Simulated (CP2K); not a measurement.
Two runs for the C K edge of 2-borylpyridine. Run A: CP2K XAS_TDP, all-electron GAPW, PBEh(45%), aug-cc-pVDZ, TDA, no relativity. Run B differs in one setting.

First lines with a strength over 0.0015. A:

```
                     atom  energy (eV)  states  strength, one atom
C2 (bonded to B, C and N)       280.73       1              0.0307
                                283.45       1              0.0288
                                286.31       1              0.0015
                                287.11       1              0.0015
                                287.29       2              0.0043
 C3 (bonded to 2 C and H)       280.79       1              0.0490
                                282.52       1              0.0046
                                284.65       1              0.0105
                                285.63       1              0.0035
                                286.23       1              0.0022
 C4 (bonded to 2 C and H)       281.14       1              0.0506
                                282.73       1              0.0033
                                284.62       1              0.0118
                                285.43       1              0.0020
                                286.01       1              0.0033
 C5 (bonded to 2 C and H)       280.88       1              0.0476
                                284.55       1              0.0122
                                285.10       1              0.0082
                                285.96       1              0.0021
                                287.05       1              0.0051
C6 (bonded to C, N and H)       281.71       1              0.0552
                                285.24       1              0.0110
                                285.78       1              0.0022
                                286.15       1              0.0033
                                286.80       1              0.0046
```

B:

```
                     atom  energy (eV)  states  strength, one atom
C2 (bonded to B, C and N)       280.72       1              0.0294
                                283.65       1              0.0303
                                287.28       1              0.0084
                                288.14       1              0.0100
                                288.27       1              0.0110
 C3 (bonded to 2 C and H)       280.78       1              0.0483
                                282.62       1              0.0047
                                285.93       1              0.0277
                                288.24       1              0.0046
                                288.31       1              0.0092
 C4 (bonded to 2 C and H)       281.19       1              0.0498
                                282.76       1              0.0035
                                285.79       1              0.0032
                                285.85       1              0.0264
                                288.54       1              0.0016
 C5 (bonded to 2 C and H)       280.88       1              0.0470
                                285.36       1              0.0085
                                285.80       1              0.0277
                                288.38       1              0.0028
                                288.86       1              0.0064
C6 (bonded to C, N and H)       281.74       1              0.0548
                                286.05       1              0.0032
                                286.67       1              0.0293
                                288.49       1              0.0064
                                289.15       1              0.0052
```

Q: Which was it: the functional, GW2X switched on, the basis, scalar relativity switched on?

The basis (basis from aug-cc-pVDZ to 6-31G*; the lines alone don't name the new value). A basis moves diffuse and continuum lines far more than the leading valence line. Against PBEh(45%) in aug-cc-pVDZ, the leading lines move by -0.01 eV (C2, to 280.72), -0.01 eV (C3, to 280.78), +0.05 eV (C4, to 281.19), 0.00 eV (C5, to 280.88) and +0.03 eV (C6, to 281.74); the strength of C2's goes from 0.0307 to 0.0294. The next line of C2 over the strength cut lies 2.93 eV higher, against 2.72.

Wall times in the study that this comes from, which may hold more runs than are used here (CP2K, PBEh(45%), all-electron, C5H6BN, 13 atoms), all on 2 threads of Arm Neoverse V1, shared host:

| run | basis | wall time |
| --- | --- | --- |
| core-level spectrum | aug-cc-pVDZ | 2.5 min |
| core-level spectrum (altered settings) | 6-31G* | 71 s |

[Banner, clock and machine lines of the logs are left out without a mark of their own.]

[Logs are printed without paths, hosts, clocks, repeated set-up lines and the standing remarks that a program may print on its own settings, such as how far it seeks lower states.]

[Hosts, paths, dates, database ids (printed as entryN), source tags and the programs' standing remarks are cut or masked in the printed files.]
